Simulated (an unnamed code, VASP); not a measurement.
# Cross-check of CuSiMo (CuSiMo in the AlB2 type) between VASP and the unnamed code

One calculation is typed for both programs; each brings its own data sets. How far apart do they land? The cell is generated by rule, not measured, and may not be a known phase. The cell is taken from a series of runs on this material, whose earlier steps may have relaxed, scaled, displaced or heated it; both programs get it as it stands.

Main program and level: unnamed code; plane waves, with VASP 6.6.1 beside it; PBEsol.

The structure was built from a prototype and need not be the compound's stable phase.

## Step 1: Starting point

Symmetry: P-6m2, No. 187, hexagonal system. Conventional cell: a = 4.080 Å, b = 4.080 Å, c = 2.692 Å, α = 90.00°, β = 90.00°, γ = 120.00°. Nearest to Mo lie 2 Mo at 2.69 Å and 6 Cu at 2.71 Å and 6 Si at 2.71 Å. Nearest to Si lie 3 Cu at 2.36 Å and 2 Si at 2.69 Å and 6 Mo at 2.71 Å. Nearest to Cu lie 3 Si at 2.36 Å and 2 Cu at 2.69 Å and 6 Mo at 2.71 Å. Farther neighbours are not listed.

## Step 2: VASP: relaxation of cell and atoms, PBEsol, pair 1

The relaxed volume is the usual yardstick between codes: in a stiff, nearly cubic crystal its relative difference is about their pressure difference at one cell divided by the bulk modulus.

Lines of VASP's logs that name or quote its potential files are left out.

The input, INCAR:

```
SYSTEM = CuSiMo
PREC = Accurate
ENCUT = 600
EDIFF = 1E-07
NELM = 120
ISMEAR = 1
SIGMA = 0.2
LREAL = .FALSE.
ALGO = Normal
GGA = PS
NBANDS = 20
LASPH = .TRUE.
LORBIT = 11
LWAVE = .FALSE.
LCHARG = .FALSE.
ISIF = 3
IBRION = 2
NSW = 80
EDIFFG = -0.005
GGA_COMPAT = .FALSE.
NELMIN = 4
KPAR = 2
```

The input, POSCAR:

```
CuSiMo
1.0
    4.0798150000      0.0000000000      0.0000000000
   -2.0399080000      3.5332240000      0.0000000000
    0.0000000000      0.0000000000      2.6920130000
Mo Si Cu
1 1 1
Direct
    0.0000000000      0.0000000000      0.0000000000
    0.3333333207      0.6666664780      0.5000001857
    0.6666667829      0.3333332390      0.5000001857
```

The input, KPOINTS:

```
Automatic mesh
0
Gamma
9 9 12
0 0 0
```

Potentials, in the order of the species: Mo_sv, Si and Cu (PBE family, release 64).

The run is started by

```
mpirun -np 2 vasp_std
```

Numbers of over 12 decimals in the logs are rounded to 6 here.

The program printed:

```text
[banner, memory and clock lines left out]
running    2 mpi-ranks, on    1 nodes
 distrk:  each k-point on    1 cores,    2 groups
 distr:  one band on    1 cores,    1 groups

 POSCAR found type information on POSCAR MoSiCu
 POSCAR found :  3 types and       3 ions
|                                                                             |
|               ----> ADVICE to this user running VASP <----                  |
|                                                                             |
|     You enforced a specific xc type in the INCAR file but a different       |
|     [... a line on the potential file left out ...]
|     I HOPE YOU KNOW WHAT YOU ARE DOING!                                     |
|                                                                             |

 LDA part: xc-table for (Slater+PW92), standard interpolation
 POSCAR, INCAR and KPOINTS ok, starting setup
 FFT: planning ... GRIDC
 FFT: planning ... GRID_SOFT
 FFT: planning ... GRID
 WAVECAR not read
 entering main loop
       N       E                     dE             d eps       ncg     rms          rms(c)
DAV:   1     0.250466107408E+03    0.25047E+03   -0.15315E+04  3456   0.205E+03
DAV:   3    -0.249318817558E+02   -0.14414E+02   -0.13368E+02  4296   0.108E+02
DAV:   4    -0.253912508337E+02   -0.45937E+00   -0.45242E+00  4520   0.177E+01
DAV:   5    -0.253997156947E+02   -0.84649E-02   -0.84562E-02  4308   0.223E+00    0.235E+01
DAV:   6    -0.278206716348E+02   -0.24210E+01   -0.96819E+01  4416   0.239E+02    0.150E+01
DAV:   7    -0.223566761632E+02    0.54640E+01   -0.17150E+01  4084   0.102E+02    0.456E+00
DAV:   8    -0.222509961065E+02    0.10568E+00   -0.23345E+00  5072   0.354E+01    0.271E+00
DAV:   9    -0.222107132168E+02    0.40283E-01   -0.42581E-01  4616   0.159E+01    0.659E-01
DAV:  10    -0.222094176430E+02    0.12956E-02   -0.26066E-02  4332   0.446E+00    0.290E-01
DAV:  11    -0.222089486072E+02    0.46904E-03   -0.58842E-03  4672   0.220E+00    0.998E-02
DAV:  12    -0.222088084590E+02    0.14015E-03   -0.13400E-03  4248   0.108E+00    0.301E-02
DAV:  13    -0.222088019831E+02    0.64759E-05   -0.10169E-04  5080   0.196E-01    0.147E-02
DAV:  14    -0.222088015511E+02    0.43200E-06   -0.55698E-06  5252   0.400E-02    0.549E-03
DAV:  15    -0.222088016085E+02   -0.57386E-07   -0.23559E-07  2848   0.104E-02
   1 F= -.22208802E+02 E0= -.22208828E+02  d E =-.222088E+02
[...]
2 F= -.22208828E+02 E0= -.22208865E+02  d E =-.267940E-04
[...]
3 F= -.22208885E+02 E0= -.22208918E+02  d E =-.832883E-04
[...]
4 F= -.22208885E+02 E0= -.22208918E+02  d E =-.836614E-04
[...]
5 F= -.22208885E+02 E0= -.22208918E+02  d E =-.837162E-04
 curvature:  -0.30 expect dE=-0.134E-05 dE for cont linesearch -0.209E-09
 trial: gam= 0.02116 g(F)=  0.927E-41 g(S)=  0.442E-05 ort =-0.397E-06 (trialstep = 0.910E+00)
 search vector abs. value=  0.451E-05
 bond charge predicted
       N       E                     dE             d eps       ncg     rms          rms(c)
DAV:   1    -0.222089031567E+02   -0.17805E-04   -0.56601E-04  3992   0.255E-01    0.266E-02
DAV:   2    -0.222088928542E+02    0.10303E-04   -0.45670E-05  4688   0.177E-01    0.152E-02
DAV:   3    -0.222088898096E+02    0.30446E-05   -0.29054E-05  4172   0.157E-01    0.110E-02
DAV:   4    -0.222088875863E+02    0.22233E-05   -0.76390E-06  4972   0.719E-02    0.283E-03
DAV:   5    -0.222088876100E+02   -0.23651E-07   -0.39057E-07  3504   0.762E-03
   6 F= -.22208888E+02 E0= -.22208920E+02  d E =-.228533E-05
 trial-energy change:   -0.000002  1 .order   -0.000002   -0.000004   -0.000000
 step:   1.0213(harm=  1.0213)  dis= 0.00000  next Energy=   -22.208888 (dE=-0.225E-05)
 reached required accuracy - stopping structural energy minimisation
```

Parts of OUTCAR (step 2):

```text
ion  position               nearest neighbor table
   1  0.000  0.000  0.000-   3 2.71   2 2.71   2 2.71   3 2.71   2 2.71   3 2.71   2 2.71   3 2.71
                             2 2.71   3 2.71   3 2.71   2 2.71
   2  0.333  0.667  0.500-   3 2.36   3 2.36   3 2.36   1 2.71   1 2.71   1 2.71   1 2.71   1 2.71
                             1 2.71
   3  0.667  0.333  0.500-   2 2.36   2 2.36   2 2.36   1 2.71   1 2.71   1 2.71   1 2.71   1 2.71
                             1 2.71

  LATTYP: Found a hexagonal cell.
 ALAT       =     4.0798150000
 C/A-ratio  =     0.6598370269

 Subroutine GETGRP returns: Found 12 space group operations
 (whereof 12 operations were pure point group operations)

The static configuration has the point symmetry D_3h.

 Found     84 irreducible k-points:

   k-points           NKPTS =     84   k-points in BZ     NKDIM =     84   number of bands    NBANDS=     20

   dimension x,y,z NGX =    36 NGY =   36 NGZ =   24
   dimension x,y,z NGXF=    72 NGYF=   72 NGZF=   48

   ENCUT  =  600.0 eV  44.10 Ry    6.64 a.u.   8.15  8.15  5.38*2*pi/ulx,y,z

   NELECT =      29.0000    total number of electrons

 k-points in reciprocal lattice and weights: Automatic mesh
   0.00000000  0.00000000  0.00000000       0.001
   0.11111111  0.00000000  0.00000000       0.006
   0.22222222  0.00000000  0.00000000       0.006
   0.33333333  0.00000000  0.00000000       0.006
   0.44444444  0.00000000  0.00000000       0.006
   0.11111111  0.11111111  0.00000000       0.006
   0.22222222  0.11111111  0.00000000       0.012
   0.33333333  0.11111111  0.00000000       0.012
   0.44444444  0.11111111  0.00000000       0.006
[...]
0.33333333  0.22222222  0.50000000       0.012
   0.33333333  0.33333333  0.50000000       0.002

 average (electrostatic) potential at core
       1 -69.9936       2 -78.0648       3 -60.5403

 E-fermi :  11.2610

 k-point     1 :       0.0000    0.0000    0.0000
  band No.  band energies     occupation
    ...
      9       7.9874      2.00000
     10       7.9875      2.00000
     11       8.1545      2.00000
     12       8.1545      2.00000
     13       8.2493      2.00000
     14      12.1484     -0.00000
     15      13.0270     -0.00000
     16      13.0270     -0.00000
     17      14.2097     -0.00000
     18      14.2098     -0.00000
    ...

 k-point     2 :       0.1111    0.0000    0.0000
  band No.  band energies     occupation
    ...
      9       7.9793      2.00000
     10       7.9862      2.00000
     11       7.9985      2.00000
     12       8.1809      2.00000
     13       8.3575      2.00000
     14      12.6433     -0.00000
     15      12.9201     -0.00000
     16      13.0310     -0.00000
     17      13.4051     -0.00000
     18      13.6480     -0.00000
    ...

 k-point     3 :       0.2222    0.0000    0.0000
  band No.  band energies     occupation
    ...
      9       7.7109      2.00000
     10       7.9589      2.00000
     11       7.9816      2.00000
     12       8.2705      2.00000
     13       8.4559      2.00000
     14      12.1017     -0.00000
     15      12.5892     -0.00000
     16      12.6927     -0.00000
     17      13.0410     -0.00000
     18      13.8818     -0.00000
    ...

  Total        0.0097588      0.0097588      0.0048588     -0.0000000     -0.0000000      0.0000000
  in kB        0.4022465      0.4022466      0.2002719     -0.0000001     -0.0000000      0.0000000
  external PRESSURE =       0.3349217 kB  Pullay stress =       0.0000000 kB

  energy-cutoff  :      600.00
  volume of cell :       38.87
      direct lattice vectors                 reciprocal lattice vectors
     4.083000826 -0.000000000 -0.000000000     0.244917903  0.141403429 -0.000000000
    -2.041500914  3.535983008  0.000000000     0.000000000  0.282806789 -0.000000000
     0.000000000  0.000000000  2.692318747    -0.000000000 -0.000000000  0.371427046

 POSITION                                       TOTAL-FORCE (eV/Angst)
 -----------------------------------------------------------------------------------
      0.00000      0.00000      0.00000         0.000000     -0.000000      0.000000
     -0.00000      2.35732      1.34616         0.000000      0.000000      0.000000
      2.04150      1.17866      1.34616        -0.000000      0.000000      0.000000
 -----------------------------------------------------------------------------------
    total drift:                               -0.000060     -0.000043     -0.000099

  FREE ENERGIE OF THE ION-ELECTRON SYSTEM (eV)
  ---------------------------------------------------
  free  energy   TOTEN  =       -22.2088876100 eV

  energy  without entropy=      -22.2089839491  energy(sigma->0) =      -22.20891972

 reached required accuracy - stopping structural energy minimisation

 total charge
# of ion       s       p       d       tot
------------------------------------------
    1        2.301   6.171   4.058  12.530
    2        0.724   0.892   0.000   1.616
    3        0.484   0.560   9.160  10.204
--------------------------------------------------
tot          3.509   7.623  13.219  24.351

[... 3 further parts left out ...]
```

CONTCAR:

```
CuSiMo
   1.00000000000000
     4.0830008264245903   -0.0000000004509125   -0.0000000000000000
    -2.0415009139932350    3.5359830081702204    0.0000000000000000
     0.0000000000000000    0.0000000000000000    2.6923187473452099
  Mo              Si              Cu
     1     1     1
Direct
     0.0000000000000000    0.0000000000000000    0.0000000000000000
     0.3333333206999995    0.6666664780000033    0.5000001857000029
     0.6666667829000019    0.3333332389999981    0.5000001857000029
```

## Step 3: unnamed code: relaxation of cell and atoms, PBEsol, pair 1

The unnamed code runs on its PAW soft_1 files.

The same cell, functional, mesh and smearing now go to the unnamed code, which takes its cutoff from its data sets.

The input, input.yaml:

```yaml
crystal:
  lattice:
    - [4.0798153643, 0.0, 0.0]
    - [-2.0399076822, 3.5332237482, 0.0]
    - [0.0, 0.0, 2.6920132604]
  atoms:
    - { symbol: Mo, position: [0.0, 0.0, 0.0] }
    - { symbol: Si, position: [0.3333333333, 0.6666666667, 0.5] }
    - { symbol: Cu, position: [0.6666666667, 0.3333333333, 0.5] }
kpoints:
  mp_grid: { grid: [9, 9, 12] }
hamiltonian:
  xc: pbesol
  pseudopotentials: { kind: paw, paw: { folder: soft_1 }, xc_functional: pbe }
scf:
  occupations: { method: methfessel_paxton, width: 0.2 }
output:
  forces: true
  stress: true
  eigenvalues: true
relax:
  adjacent_minimum: "off"
  f_tol: 0.001
  max_steps: 60
  cell: { stress_tol: 0.01 }
```

The run is started by

```
dft run input.yaml --threads 4 --pin off --max-ram 12288MiB --backend cpu --events-out ev --progress --plain --runs-dir out
```

The program printed:

```text
Engine: dft, x86_64-unknown-linux-gnu
Pseudopotentials: kind: paw
Pseudopotential: Mo, paw, valence charge 14, recommended cutoff 420 eV (normal), soft_1/Mo.paw
Pseudopotential: Si, paw, valence charge 4, recommended cutoff 420 eV (normal), soft_1/Si.paw
Pseudopotential: Cu, paw, valence charge 19, recommended cutoff 420 eV (normal), soft_1/Cu.paw
Functional definition: PBEsol
  exchange = pbesol_x
  correlation = pbesol_c
Crystal: 3 atoms, lattice volume = 38.805 Å³
Basis set: ecut = 420 eV, 765 PW (Γ), exchange–correlation on 60×60×36 points (8 copies of the dense FFT grid, shifted against one another)
Bands: 23, of which v1, the nominal top of the filled ones, is band 19 counted from 1 (18 counted from 0)
Symmetry: 12 space group operations
Space group: P-6m2 (ITA 187), of the structure as read, at distance tolerance 3.4e-5 Å
k-points: 84 of 972 (time reversal used)
Non-local potential: Mo, projectors of the file, l = 0: 3, l = 1: 2, l = 2: 2, l = 3: 1
Non-local potential: Si, projectors of the file, l = 0: 2, l = 1: 2, l = 2: 1
Non-local potential: Cu, projectors of the file, l = 0: 3, l = 1: 2, l = 2: 3, l = 3: 1
PAW form: soft (Blöchl's): semilocal exchange-correlation on the pseudo side does not see the compensation charge
PAW frozen core: Mo, regenerated for the run's functional, and the local potential with it (the file was generated under x = pbe(κ = 0.804, μ = 0.219515), c = pbe(β = 0.066725))
PAW frozen core: Si, regenerated for the run's functional, and the local potential with it (the file was generated under x = pbe(κ = 0.804, μ = 0.219515), c = pbe(β = 0.066725))
PAW frozen core: Cu, regenerated for the run's functional, and the local potential with it (the file was generated under x = pbe(κ = 0.804, μ = 0.219515), c = pbe(β = 0.066725))
PAW one-centre angular grid: Mo, 590 points (default); XC on 64 Gauss nodes
PAW one-centre angular grid: Si, 110 points (default); XC on 64 Gauss nodes
PAW one-centre angular grid: Cu, 590 points (default); XC on 64 Gauss nodes
Initial density: superposition of atomic densities (chi_scale 0.1, normalization cell, long waves kept (reshape's long-wave potential 0.00 eV rms))
Initial wavefunctions: pseudopotential atomic-orbital guess
Functional: x = pbesol(κ = 0.804, μ = 0.123457), c = pbesol(β = 0.046)
SCF iter   1: F=—  HF=-12110.496893 eV  |F-HF|=—  |Δ(HF+E_count)|=         —  Δρ=2.00e-1  dr2=1.21e1  ethr=3.10e-3  ⟨swp⟩=5.1  Hψ=7935  notcnv=0
preconditioner: auto → none  [metal: Δε(μ)=0.031 eV  Ē_g=6.913 eV  σ=0.200 eV  W_gap=0.13  n_scr=8 (ndim 8)  ℏωp=27.3 eV  f_vac=0.000  D(μ)=2.35/eV (n_scr^D=26)  sad-step TF]
SCF iter   2: F=—  HF=-12108.885105 eV  |F-HF|=—  |Δ(HF+E_count)|=    1.61e0  S|Δr|=    0.00e0  Δρ=7.83e-2  dr2=2.86e0  ethr=3.10e-3  ⟨swp⟩=2.8  Hψ=4444  notcnv=0  defer=4
SCF iter   3: F=—  HF=-12108.228973 eV  |F-HF|=—  |Δ(HF+E_count)|=   6.56e-1  S|Δr|=    0.00e0  Δρ=4.06e-2  dr2=3.90e-1  ethr=3.10e-3  ⟨swp⟩=2.3  Hψ=3809  notcnv=0  defer=3
SCF iter   4: F=—  HF=-12108.154439 eV  |F-HF|=—  |Δ(HF+E_count)|=   7.45e-2  S|Δr|=    0.00e0  Δρ=4.35e-3  dr2=6.36e-3  ethr=1.06e-3  ⟨swp⟩=2.1  Hψ=2685  notcnv=0  defer=3
SCF iter   5: F=—  HF=-12108.156357 eV  |F-HF|=—  |Δ(HF+E_count)|=   1.92e-3  S|Δr|=    0.00e0  Δρ=1.25e-3  dr2=2.61e-4  ethr=1.72e-5  ⟨swp⟩=2.0  Hψ=2991  notcnv=0  defer=3
SCF iter   6: F=—  HF=-12108.156637 eV  |F-HF|=—  |Δ(HF+E_count)|=   2.79e-4  S|Δr|=    0.00e0  Δρ=8.92e-4  dr2=2.01e-4  ethr=7.06e-7  ⟨swp⟩=2.1  Hψ=3417  notcnv=0  defer=3
SCF iter   7: F=—  HF=-12108.156572 eV  |F-HF|=—  |Δ(HF+E_count)|=   6.48e-5  S|Δr|=    0.00e0  Δρ=5.96e-5  dr2=1.85e-6  ethr=5.44e-7  ⟨swp⟩=2.0  Hψ=2757  notcnv=0  defer=3
SCF iter   8: F=—  HF=-12108.156555 eV  |F-HF|=—  |Δ(HF+E_count)|=   1.69e-5  S|Δr|=    0.00e0  Δρ=1.62e-5  dr2=9.13e-8  ethr=2.70e-10  ⟨swp⟩=3.3  Hψ=8030  notcnv=0
SCF iter   9: F=-12108.156555 eV  HF=-12108.156555 eV  |F-HF|=7.71e-10  |Δ(HF+E_count)|=   1.17e-8  S|Δr|=    0.00e0  Δρ=1.88e-6  dr2=8.81e-10  ethr=2.47e-10  ⟨swp⟩=2.5  Hψ=5902  notcnv=0
SCF 1 converged in 9 iterations: F = -12108.156555 eV  dr2 = 8.81e-10
  greatest PAW one-centre occupation: 1.000 electrons in one spin orbital (limit 2), on the Cu atom at site 2 (counted from 0), in its partial waves of l = 0
relax step   1: F+E_penalty+E_count = -12108.15655491 eV  Δ(F+E_penalty+E_count) = +0.000e0 eV  max|allowed force component| = 2.383e-17 eV/Å  Δτ_max = 0.0000 Å  P = -0.025 GPa  Ω = 38.805 Å³  (9 SCF iters, dr2 threshold 1.00e-7 eV, accepted)
[...]
relax step   2: F+E_penalty+E_count = -12108.15655744 eV  Δ(F+E_penalty+E_count) = -2.532e-6 eV  max|allowed force component| = 1.704e-16 eV/Å  Δτ_max = 0.0000 Å  P = +0.012 GPa  Ω = 38.799 Å³  energy of the carried Pulay correction = +1.715e-6 eV  (4 SCF iters, dr2 threshold 6.58e-9 eV, accepted)
[...]
relax step   3: F+E_penalty+E_count = -12108.15655706 eV  Δ(F+E_penalty+E_count) = +3.873e-7 eV  max|allowed force component| = 1.565e-16 eV/Å  Δτ_max = 0.0000 Å  P = +0.003 GPa  Ω = 38.800 Å³  energy of the carried Pulay correction = +1.252e-6 eV  (4 SCF iters, dr2 threshold 4.45e-10 eV, accepted)
[...]
relax step   4: F+E_penalty+E_count = -12108.15655612 eV  Δ(F+E_penalty+E_count) = +9.373e-7 eV  max|allowed force component| = 1.581e-16 eV/Å  Δτ_max = 0.0000 Å  P = +0.003 GPa  Ω = 38.800 Å³  stress off target by 4.06e-3 GPa  SCF on the basis re-selected at this cell (its energy is not comparable with the rows above)  (7 SCF iters)
basis re-selected at this cell: Δ(F+E_penalty+E_count) = +9.373e-7 eV, ΔP = -0.000 GPa vs the last step (what re-selecting the basis moved, of the pressure what is left beyond the Pulay correction that the steps carried, after the strain that the cell walked since its last selection, with what the two solves' SCF thresholds leave and, on support functions, any second-order correction that the steps lacked; it is no m [...]
SCF converged after 7 iterations
Stability not checked: this state was not tested for a lower state beside it, because cold or Methfessel-Paxton smearing, or corrected tetrahedra, fill the levels in a way that the test cannot read (fill_not_monotonic; see scf.lower_state_search)
Free energy (F): -12108.156556 eV
Harris-Foulkes:  -12108.156556 eV  (|F-HF|=1.82e-12)
Internal energy: -12108.156509 eV  (E = F + TS)
E sigma→0 (E₀):  -12108.156544 eV
Entropy (-TS):   -0.000047 eV (-0.016 meV/atom)
Fermi energy:    17.584844 eV
Step filling:    the computed levels leave a gap of 0.0070 eV = 0.0 smearing widths at the electron count; against every level under it full and every level over it empty, smearing changes F+E_penalty+E_count by -1.423 meV and its σ→0 estimate by -1.412 meV
--- Per-component energies (eV) ---
  E_band       = -414.329199
  E_kinetic    = 731.123145
  E_local      = -6283.298163  (includes V_loc(G=0)·N_el)
  E_nonlocal   = 1059.856312
  E_hartree    = 2667.032245
  E_xc         = -302.941805
  E_vxc        = -360.231640  (∫ρ·V_xc dr)
  E_paw        = -5427.410475  (= ΣΔE_a)
  E_vpaw       = -895.844400  (= ΣTr[D̂ρ^β])
  E_aug_tail   = 0.001074  (compensation charges beyond the density's cutoff)
  E_ewald      = -4552.965905
  E_core_change = 0.447063  (= ΣΔE_core)
  E_smearing   = -0.000047  (= −TS)
  E_closure    = 0.000000  (closes the sum)
  Σ components = -12108.156556   (vs F -12108.156556, Δ=0.00e0)
--- Forces (eV/Å), atoms counted from 1 ---
  atom   1  Mo     0.00000000     0.00000000     0.00000000
  atom   2  Si    -0.00000000     0.00000000    -0.00000000
  atom   3  Cu     0.00000000    -0.00000000    -0.00000000
  max |Σ_I F_I| component: 4.14e-16 eV/Å
--- Stress (GPa, compression-positive) ---
        0.004062       0.000000       0.000000
        0.000000       0.004062      -0.000000
        0.000000      -0.000000      -0.000162
  P = ⅓ Tr σ = 0.0027 GPa (0.027 kbar)
--- Band table (eV; the first three rows and the last of 84) ---
  k-point 0: bands = [... 15 lower, 14.4804, 14.5738, 18.4667, 19.3437, 19.3437, 20.5370, 20.5370, 23.3305]
  k-point 1: bands = [... 15 lower, 14.7137, 14.8088, 18.5491, 18.5575, 18.5575, 21.4225, 21.4225, 22.8924]
  k-point 2: bands = [... 15 lower, 15.0668, 15.4367, 17.5646, 17.5646, 18.8006, 21.0172, 22.5913, 22.5913]
  k-point 83: bands = [... 15 lower, 15.3823, 15.8033, 15.9385, 18.7085, 19.2000, 19.5654, 19.8764, 21.3205]
--- Relaxed structure (3 steps of the walk, 3 accepted, 1 SCFs on fresh bases) ---
  F+E_penalty+E_count = -12108.15655612 eV   max|allowed force component| = 1.581e-16 eV/Å   (the final SCF, on the basis selected at the relaxed cell)
  cell:  # Å, volume = 38.8003 Å³
    - [4.079860, 2.8867934063482286e-11, 0]
    - [-2.039930, 3.533263, 0]
    - [0, 0, 2.691620]
  atoms:
    - { symbol: Mo, position: [0, 0, 0] }
    - { symbol: Si, position: [0.333333, 0.666667, 0.5] }
    - { symbol: Cu, position: [0.666667, 0.333333, 0.5] }
```

Run time: 9.6 s. Hardware: 4 threads of Intel Xeon Platinum 8488C (Sapphire Rapids), shared host; peak memory 0.53 GiB.

## Step 4: Differences

Known differences besides the potentials themselves: the data sets hold 37 valence electrons in the unnamed code (on its PAW soft_1 files) and 29 in VASP; the cutoff is 420 eV in the unnamed code and 600 eV in VASP; the unnamed code makes its cores anew for this functional, VASP keeps those of its PBE data sets; the unnamed code adds a Pulay correction to the stress that steers its cell, VASP none. Total energies have different zeros and are not compared.

The two programs side by side:

```tsv
quantity	unnamed code	VASP	difference
volume (Å³)	38.80	38.87	-0.18 %
edge a after relaxation, in the typed setting (Å)	4.080	4.083	-0.08 %
edge c after relaxation, in the typed setting (Å)	2.692	2.692	-0.03 %
```

(Part 1 of 2 ends here.)

[Lines on the potential files, build, host, timing and source positions are cut from VASP's logs without a mark.]

[Logs are printed without paths, hosts, clocks, repeated set-up lines and the standing remarks that a program may print on its own settings, such as how far it seeks lower states.]

[Hosts, paths, dates, database ids (printed as entryN), source tags and the programs' standing remarks are cut or masked in the printed files.]

[VASP runs that did not converge can be left out without a line of their own.]
